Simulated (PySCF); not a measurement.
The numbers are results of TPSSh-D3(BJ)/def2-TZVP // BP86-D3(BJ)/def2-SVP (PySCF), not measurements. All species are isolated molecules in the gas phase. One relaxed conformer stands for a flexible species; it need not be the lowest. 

Reference species: [Sc(F)3] (neutral, multiplicity 1).

- coordination number: 3
- charge on the central atom (Mulliken): 1.49 e

Changed species: [Sc(F)2(NH2)] (1 of 3 F replaced by NH2; the reference has 0 of 3 F replaced by NH2).

**Question.** Give the shifts of the coordination number and charge on the central atom (Mulliken).

**Answer.** the coordination number hardly moves; the charge on the central atom (Mulliken) drops by 0.06 e, to 1.43 e.
